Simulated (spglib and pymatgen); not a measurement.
An unreduced description of a crystal follows.

```yaml
crystal:
  lattice:
    - [4.60468, 1.12215, 2.40397]
    - [-0.81787, 0.85932, 7.03935]
    - [-3.25929, -3.64989, 2.07284]
  atoms:
    - { symbol: C, position: [0.79466, 0.61225, 0.31819] }
    - { symbol: F, position: [0.62799, 0.11225, 0.48486] }
    - { symbol: K, position: [0.96133, 0.11225, 0.15152] }
    - { symbol: O, position: [0.65305, 0.61225, 0.03497] }
    - { symbol: O, position: [0.07788, 0.61225, 0.45980] }
    - { symbol: O, position: [0.65305, 0.61225, 0.45980] }
    - { symbol: Sr, position: [0.12799, 0.61225, 0.98486] }
```

Question: Reduce this cell to its standard setting and name the space group.

Answer: Hexagonal, point group -6m2, Pearson symbol hP7; the primitive cell holds 7 atoms. Sites, in one of the equivalent choices of origin:

Space group P-6m2 (No. 187); a = 5.314 Å, b = 5.314 Å, c = 4.766 Å, α = 90.00°, β = 90.00°, γ = 120.00°

```
atom  site  symmetry       x       y       z
----  ----  --------  ------  ------  ------
K       1e      -6m2  0.6667  0.3333  0.0000
Sr      1d      -6m2  0.3333  0.6667  0.5000
C       1b      -6m2  0.0000  0.0000  0.5000
O       3k       mm2  0.2832  0.1416  0.5000
F       1c      -6m2  0.3333  0.6667  0.0000
```

Structure: Materials Project mp-865427, relaxed with DFT. Worked out with spglib and pymatgen to 0.01 Å.
